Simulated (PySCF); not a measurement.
Gas-phase reaction: 2 BF2 + 2 B2O3 + F2 → 2 B3O3F3

Method: PySCF energies plus ideal-gas RRHO corrections (1 bar). Table values come from the NASA 1993 polynomials. After a fit of one offset per element over all species, the range-separated, M06-2X, PBE0/def2-QZVP and CCSD(T)/def2-TZVPP enthalpies, where run, lie to one side of the table for BF2 (+92 kJ/mol), B3O3F3 (-22 kJ/mol): a fault of the table's entry, another state or a shared error of the levels is possible; this was not checked at source. † marks an energy on the PBE0/def2-TZVP geometry and frequencies; other levels use their own. 6-31G* has spherical d functions here. Open shells (unrestricted): BF2 (multiplicity 2); the rest are closed-shell singlets. B3LYP is the form with VWN-RPA correlation. For this reaction the table lies outside the span of B3LYP, M06-2X, MP2, PBE0, r2SCAN, ωB97M-V, ωB97X-V in their largest bases here; which side is off was not settled. The table's entry may be an old estimate for BF2, B2O3, B3O3F3 (not checked at source). Warning, point group unlike the PBE0 one: B2O3 (PBE/def2-SVP).

```tsv
level	ΔH°(298 K), kJ
table	-1878.4
B3LYP/def2-TZVP†	-1989.5
HF/6-31G*	___
PBE/def2-SVP	___
PBE/def2-TZVP†	___
PBE0/def2-QZVP†	-2077.5
r2SCAN/def2-TZVP†	-2069.5
LDA/def2-TZVP†	___
ωB97M-V/def2-TZVP†	-2111.6
```

Some entries are withheld; supply them.


- HF/6-31G*, ΔH°(298 K), kJ: -2139.5
- PBE/def2-SVP, ΔH°(298 K), kJ: -2045.3
- PBE/def2-TZVP†, ΔH°(298 K), kJ: -1951.8
- LDA/def2-TZVP†, ΔH°(298 K), kJ: -2219.9
